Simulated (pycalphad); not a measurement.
All values are pycalphad results on the COST 507 light-alloy database (1999) (1 atm), not direct measurements. The database dates from 1999; later assessments differ in places, in temperatures and in the compounds included. Kinetics are ignored, which matters at the lower temperatures.

**Al-0.24Li-1.31Cu (at.%): equilibrium cooling sequence**

```tsv
T (°C)	phases above	phases below
652.5	LIQUID	FCC_A1 + LIQUID
587.4	FCC_A1 + LIQUID	FCC_A1
474.8	FCC_A1	ALCU_THETA + FCC_A1
289.0	ALCU_THETA + FCC_A1	ALCULI_TB + ALCU_THETA + FCC_A1
```

Changes were sought between steps of 25 K, so a narrower field can be missed.

Database names, with the compositions (at.%) that they take in these runs: ALCU_THETA: Al 67 Cu 32; ALCULI_TB: Al 60 Cu 32 Li 8. FCC_A1 is fcc.
